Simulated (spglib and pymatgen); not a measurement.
```cif
data_Cl24Cs4Nb4
_chemical_formula_sum 'Cs4 Nb4 Cl24'
_space_group_name_H-M_alt 'C2/c'
_space_group_IT_number 15
_space_group_name_Hall '-C 2yc'
_cell_length_a 12.29076
_cell_length_b 6.45603
_cell_length_c 12.44517
_cell_angle_alpha 90.000
_cell_angle_beta 102.129
_cell_angle_gamma 90.000
loop_
_atom_site_label
_atom_site_type_symbol
_atom_site_symmetry_multiplicity
_atom_site_Wyckoff_symbol
_atom_site_fract_x
_atom_site_fract_y
_atom_site_fract_z
_atom_site_occupancy
Cs1 Cs 4 e 0.00000 0.11510 0.25000 1
Nb1 Nb 4 c 0.25000 0.25000 0.00000 1
Cl1 Cl 8 f 0.41998 0.11667 0.10500 1
Cl2 Cl 8 f 0.21427 0.41577 0.15997 1
Cl3 Cl 8 f 0.15369 0.05012 0.53964 1
```

Problem. Which lines does a powder of this crystal give with Mo Kα radiation (λ = 0.71073 Å)?

Solution. Simulated powder pattern, Mo Kα, λ = 0.71073 Å (kinematic, ideal powder, no thermal factors, no anomalous dispersion; the 30 strongest lines at most, above 1 %, up to 2θ = 45°):

```csv
2θ (°),I/Imax (%),hkl
7.16,23,(110)
7.60,12,(-1 1 1)
8.21,100,(111)
8.47,63,(-2 0 2)
9.31,11,(-1 1 2)
10.49,39,(202)
11.76,38,(-1 1 3)
11.86,28,(-3 1 1)
12.93,10,(113)
13.08,12,(021)
13.42,11,(004)
13.59,16,(400)
13.83,28,(-4 0 2)
14.42,75,(-2 2 1)
14.58,59,(-1 1 4)
14.76,58,(312)
17.00,22,(313)+(-4 0 4)
18.78,17,(-4 2 2)
18.84,30,(-3 1 5)
19.11,30,(511)
21.08,13,(404)+(025)
22.15,35,(133)
22.65,19,(206)
24.42,12,(-5 1 6)
24.42,15,(-6 2 3)
24.74,12,(710)
26.85,11,(027)+(-2 4 2)
27.05,10,(425)
27.87,10,(-8 0 4)
29.07,9.8,(-4 4 2)
```

The structure is the DFT-relaxed one (GGA, GGA+U or r2SCAN) of Materials Project entry mp-1213080. (spglib and pymatgen; tolerance 0.01 Å.)
